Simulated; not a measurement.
# A failed many-body run on KSrCeSbO6 (F-43m)

Aim: the G0W0 gap of KSrCeSbO6 (F-43m). The first input has a fault.

Calculated with an electronic-structure code; G0W0 on PBE, plane waves, PAW; PAW set soft_1.

In doubt: one-shot GW on d or f shells is unsure, so the values of those runs are not to be relied on.

## (1) Set-up

It takes space group F-43m (No. 216, cubic). Conventional cell: a = 8.464 Å, b = 8.464 Å, c = 8.464 Å, α = 90.00°, β = 90.00°, γ = 90.00°. K has 12 O at 2.99 Å nearest. Nearest to Sr lie 12 O at 2.99 Å. Nearest to Ce lie 6 O at 2.22 Å. Nearest to Sb lie 6 O at 2.01 Å. Nearest to O lie 1 Sb at 2.01 Å and 1 Ce at 2.22 Å and 2 Sr at 2.99 Å and 2 K at 2.99 Å. Farther neighbours and most contacts between anions are not listed.

The cell and positions are those that the Materials Project relaxed with its own functionals (PBE, PBE+U or r2SCAN), kept fixed. Spin-orbit coupling is left out unless a step names it.

## (2) First try

Contents of input.yaml:

```yaml
crystal:
  lattice:
    - [0.0, 4.23216437, 4.23216437]
    - [4.23216437, 0.0, 4.23216437]
    - [4.23216437, 4.23216437, 0.0]
  atoms:
    - { symbol: K, position: [0.75, 0.75, 0.75] }
    - { symbol: Sr, position: [0.25, 0.25, 0.25] }
    - { symbol: Ce, position: [0.0, 0.0, 0.0] }
    - { symbol: Sb, position: [0.5, 0.5, 0.5] }
    - { symbol: O, position: [0.73740685, 0.26259315, 0.26259315] }
    - { symbol: O, position: [0.26259315, 0.73740685, 0.73740685] }
    - { symbol: O, position: [0.73740685, 0.73740685, 0.26259315] }
    - { symbol: O, position: [0.26259315, 0.26259315, 0.73740685] }
    - { symbol: O, position: [0.26259315, 0.73740685, 0.26259315] }
    - { symbol: O, position: [0.73740685, 0.26259315, 0.73740685] }
kpoints:
  mp_grid: { grid: [2, 2, 2] }
hamiltonian:
  xc: pbe
  pseudopotentials: { kind: paw, paw: { folder: soft_1 } }
scf:
  occupations: { method: fixed }
  max_iter: 3
gw:
  n_empty_bands: 159
  ecut_chi: 60
  qp_bands: [v3, c3]
  qp_kpoints: band_edges
  screening: { model: contour_deformation }
```

On the command line:

```sh
dft run input.yaml --threads 2 --pin off --max-ram 92160MiB --backend cuda --events-out ev --progress --plain --runs-dir out --devices 1 --max-vram 13GiB
```

Numbers of over 12 decimals in the logs are rounded to 6 here.

Log:

```text
GPUs: using 1 of 1 available (devices: 1).
Engine: dft, x86_64-unknown-linux-gnu
Pseudopotentials: kind: paw
Pseudopotential: K, paw, valence charge 9, recommended cutoff 420 eV (normal), soft_1/K.paw
Pseudopotential: Sr, paw, valence charge 10, recommended cutoff 420 eV (normal), soft_1/Sr.paw
Pseudopotential: Ce, paw, valence charge 12, recommended cutoff 420 eV (normal), soft_1/Ce.paw
Pseudopotential: Sb, paw, valence charge 15, recommended cutoff 420 eV (normal), soft_1/Sb.paw
Pseudopotential: O, paw, valence charge 6, recommended cutoff 420 eV (normal), soft_1/O.paw
Functional definition: PBE
  parameter kappa = 0.804
  parameter beta = 0.066725
  exchange = pbe_x(kappa = kappa, mu = beta*pi^2/3)
  correlation = pbe_c(beta = beta)
device memory: the entry about to start is reckoned to put 2.5 GiB on a device that reports 50.4 GiB free (of which the cap on the GPU budget leaves the run 13.0 GiB)
GPU FFT provider: cuFFT
GPU libraries: cuBLAS 13.8.2, cuFFT 12.4.0, cuSOLVER 12.3.4
Crystal: 10 atoms, lattice volume = 151.606 Å³
Basis set: ecut = 420 eV, 2975 PW (Γ)
Bands: 51, of which v1, the nominal top of the filled ones, is band 41 counted from 1 (40 counted from 0)
Symmetry: 24 space group operations
Space group: F-43m (ITA 216), of the structure as read, at distance tolerance 5.3e-5 Å
k-points: 3 of 8
Non-local potential: K, projectors of the file, l = 0: 3, l = 1: 2, l = 2: 2
Non-local potential: Sr, projectors of the file, l = 0: 3, l = 1: 2, l = 2: 2
Non-local potential: Ce, projectors of the file, l = 0: 3, l = 1: 2, l = 2: 2, l = 3: 3
Non-local potential: Sb, projectors of the file, l = 0: 2, l = 1: 2, l = 2: 2, l = 3: 1
Non-local potential: O, projectors of the file, l = 0: 2, l = 1: 2, l = 2: 1
PAW form: soft (Blöchl's): semilocal exchange-correlation on the pseudo side does not see the compensation charge
PAW one-centre angular grid: K, 110 points (default); XC on 64 Gauss nodes
PAW one-centre angular grid: Sr, 110 points (default); XC on 64 Gauss nodes
PAW one-centre angular grid: Ce, 590 points (default); XC on 64 Gauss nodes
PAW one-centre angular grid: Sb, 590 points (default); XC on 64 Gauss nodes
PAW one-centre angular grid: O, 110 points (default); XC on 64 Gauss nodes
Initial density: superposition of atomic densities (chi_scale 0.1, normalization cell, long waves kept (reshape's long-wave potential 0.01 eV rms))
Initial wavefunctions: pseudopotential atomic-orbital guess
GPU buffer pool allocated for 91125 grid points (all kernels)
GPU transforms: local potential and band sums: pruned to the plane-wave sphere, on 45×45×45
Functional: x = pbe(κ = 0.804, μ = 0.219515), c = pbe(β = 0.066725)
SCF iter   1: F=—  HF=-21561.944838 eV  |F-HF|=—  |Δ(HF+E_count)|=         —  Δρ=2.17e-1  dr2=1.35e2  ethr=3.10e-3  ⟨swp⟩=14.0  Hψ=1909  notcnv=0
preconditioner: auto → Resta (q_TF=auto, 2.463 Å⁻¹)  ε∞=5.4  [insulator: Δε(μ)=0.000 eV  Ē_g=12.489 eV  n_scr=50 (ndim 8)  ℏωp=26.3 eV  f_vac=0.000  ε∞_Penn≈5.4]
SCF iter   2: F=—  HF=-21577.147523 eV  |F-HF|=—  |Δ(HF+E_count)|=    1.52e1  Δρ=1.73e-1  dr2=5.03e1  ethr=3.10e-3  ⟨swp⟩=18.0  Hψ=2166  notcnv=0
SCF iter   3: F=—  HF=-21563.158532 eV  |F-HF|=—  |Δ(HF+E_count)|=    1.40e1  Δρ=1.01e-1  dr2=1.83e1  ethr=3.10e-3  ⟨swp⟩=14.3  Hψ=1586  notcnv=0
Error: did not converge after 3 iterations: dr2 = 1.83e1 (threshold 1.00e-7), under the density mixer `msr1`, which `scf.mixing.algorithm: auto` chose by the deck's other keys (type `scf.mixing.algorithm: msr1` to keep it); at k-index 0, counted from 0 in this SCF's own list of k-points, the highest band that the last eigensolve's fill by count filled, 7.387491 eV, and the lowest that it left empty, 11.619505 eV, lay [...]
```

It took 5.1 s on 1 × NVIDIA H100 80GB HBM3 (shared by 6 runs) with 2 threads of AMD EPYC 7R13 (Zen 3), shared host; peak memory 0.89 GiB.

**Diagnosis.**

No converged result was reached; the numbers in the log don't describe the system.

The program's message: “Error: did not converge after 3 iterations: dr2 = 1.83e1 (threshold 1.00e-7), under the density mixer `msr1`, which `scf.mixing.algorithm: auto` chose by the deck's other keys (type `scf.mixing.algori …”

The fault: too few SCF iterations. The ground state must converge before anything is built on it.

## (3) A better input

Now the one-shot GW correction: screening in the RPA, then the self-energy of the levels asked for. This step takes PAW set soft_1 files.

Edit input.yaml of step 2 so:

```diff
@@ -23,6 +23,5 @@
   occupations: { method: fixed }
-  max_iter: 3
 gw:
-  n_empty_bands: 159
-  ecut_chi: 60
+  n_empty_bands: 386
+  ecut_chi: 108
   qp_bands: [v3, c3]
```

Log:

```text
GPUs: using 1 of 1 available (devices: 1).
[...]
GPU FFT provider: cuFFT
GPU libraries: cuBLAS 13.8.2, cuFFT 12.4.0, cuSOLVER 12.3.4
Crystal: 10 atoms, lattice volume = 151.606 Å³
Basis set: ecut = 420 eV, 2975 PW (Γ)
Bands: 51, of which v1, the nominal top of the filled ones, is band 41 counted from 1 (40 counted from 0)
Symmetry: 24 space group operations
[...]
k-points: 3 of 8
[...]
GPU buffer pool allocated for 91125 grid points (all kernels)
[...]
SCF iter   1: F=—  HF=-21561.936818 eV  |F-HF|=—  |Δ(HF+E_count)|=         —  Δρ=2.17e-1  dr2=1.35e2  ethr=3.10e-3  ⟨swp⟩=4.3  Hψ=586  notcnv=0  defer=19
[...]
SCF iter  18: F=-21555.998545 eV  HF=-21555.998545 eV  |F-HF|=5.66e-9  |Δ(HF+E_count)|=   1.97e-8  Δρ=1.53e-6  dr2=5.33e-9  ethr=1.22e-10  ⟨swp⟩=13.3  Hψ=588  notcnv=0
SCF 1 converged in 18 iterations: F = -21555.998545 eV  dr2 = 5.33e-9
[...]
1    39      7.4088   -25.7862     4.7599   -20.6130  0.7043     6.9907     6.9956  root
     1    40      7.4354   -25.6703     4.5697   -20.6570  0.7197     6.9866     6.9918  root
     1    41      7.4354   -25.6703     4.5697   -20.6570  0.7197     6.9866     6.9918  root
     1    42      9.8585   -22.5786   -12.7717   -37.5385  0.5730    12.3873    12.0468  root ?
     1    43     10.0362   -23.9757   -10.6246   -36.8276  0.6054    12.5679    12.2636  root ?
     1    44     10.1010   -23.5881   -11.9526   -37.7190  0.5772    12.6017    12.2794  root ?
     2    39      6.9123   -25.2320     4.6321   -20.1328  0.7091     6.4382     6.4453  root
     2    40      6.9123   -25.2320     4.6321   -20.1328  0.7091     6.4382     6.4453  root
     2    41      7.8390   -25.9321     4.9541   -20.5131  0.7163     7.3687     7.3742  root
     2    42      9.8615   -22.6038   -12.7855   -37.5784  0.5726    12.3914    12.0505  root ?
     2    43     10.0828   -23.6027   -11.8948   -37.6843  0.5791    12.5932    12.2696  root ?
     2    44     10.0828   -23.6027   -11.8948   -37.6843  0.5791    12.5932    12.2696  root ?
[key lines of the parts left out:]
SCF converged after 18 iterations
Free energy (F): -21555.998545 eV
Fermi energy:    7.879086 eV
```

It took 11 s on 1 × NVIDIA H100 80GB HBM3 (shared by 6 runs) with 2 threads; peak memory 1.3 GiB; 8.8 s of CPU time.

This step gave:

```yaml
bands_summed: 427
rpa_eps_infinity_on_this_mesh_eigenvalues: 4.579, 4.579, 4.579
plane_waves_in_the_screening_matrix: 387
q_points_in_the_mesh: 8
g0w0_gap_on_the_mesh: 4.619 eV
k_of_the_valence_top: 0, 0, 0
k_of_the_conduction_bottom: 0, 0, 0
starting_gap_on_the_mesh: 1.972 eV
z_at_the_valence_top: 0.7164
z_at_the_conduction_bottom: 0.5739
least_direct_g0w0_gap_on_the_computed_points: 4.619 eV
```

The gap on the mesh goes from 1.97 eV to 4.62 eV, a correction of +2.65 eV. The program marks an edge row as in doubt. Between the two edge states, bare exchange in place of the xc potential would open the gap by 20.36 eV, and correlation takes back 17.71 eV.

## (4) Outcome

| Property | Result |
| --- | --- |
| first try | not converged after 5.1 s |
| better run | G0W0 gap on the mesh 4.62 eV (2×2×2 mesh, 386 empty bands, screening to 108 eV, PAW set soft_1 files) |

The second run differs in: empty bands, screening cutoff (eV) and iteration cap. Bands and cutoff are finite, so the gap is not at the basis limit. The miss can reach some tenths of an eV and take either sign; the mesh is an error of its own. The 2×2×2 mesh is coarse for this cell (its supercell is 12 Å along the shortest edge). The RPA ε∞ on it, from the PBE start, is 4.58; such meshes misread the long-range screening, most where the gap is narrow. Empty 4f levels lie among the conduction bands. Their place in the start is unsure; it enters the screening, and the edge itself where they lie low. The runs have no spin polarisation. For a closed low-spin shell that is the natural state; where a d or f shell is open it is a constraint, and the gap is then not the crystal's own. The compound holds f electrons or empty f levels, where one-shot G0W0 is unsure. The many-body steps are scalar-relativistic: spin-orbit coupling is not in them. The program marks a band-edge row as in doubt, so the gap is less sure than its digits.

[Paths, hosts, dates, memory and timing lines, banners, echoed tables and standing remarks are left out of the program output.]

[Logs are printed without paths, hosts, clocks, repeated set-up lines and the standing remarks that a program may print on its own settings, such as how far it seeks lower states.]

[Runs of the session that timed out or met a known fault of the program may be left out.]

[Cells called generated may have been cut or substituted from an entry of the Crystallography Open Database or the Materials Project.]

[Hosts, paths, dates, database ids (printed as entryN), source tags and the programs' standing remarks are cut or masked in the printed files.]
